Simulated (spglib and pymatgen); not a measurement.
A powder of Mg3MnNi2 is cubic.

Simulated powder pattern, Cu Kα, λ = 1.54184 Å (kinematic, ideal powder, no thermal factors, no anomalous dispersion; the 18 strongest lines at most, above 1 %, up to 2θ = 90°):

```csv
2θ (°),I/Imax (%)
13.40,100
21.96,5.8
31.25,6.9
38.53,14
40.96,93
44.78,25
46.96,10
47.66,24
50.42,7.5
52.41,11
53.06,9.3
69.70,19
71.35,6.2
75.69,5.3
76.22,7.5
79.94,5.0
84.14,18
88.83,9.1
```

What lattice and cell parameters give these lines?

Centring F, a = b = c = 11.4481 Å, α = β = γ = 90.00°. Lines: 13.40° (111), 21.96° (220), 31.25° (400), 38.53° (422), 40.96° (511)+(333), 44.78° (440), 46.96° (531), 47.66° (442), 50.42° (620), 52.41° (533), 53.06° (622), 69.70° (660)+(822), 71.35° (555)+(751), 75.69° (753)+(911), 76.22° (842), 79.94° (931), 84.14° (933)+(771), 88.83° (10 2 2)+(666). The structure behind the pattern has space group Fd-3m, origin choice 1 (No. 227); the lines alone need not fix it.

The structure is the DFT-relaxed one (GGA, GGA+U or r2SCAN) of Materials Project entry mp-1191089. Analysis: spglib and pymatgen, 0.01 Å.
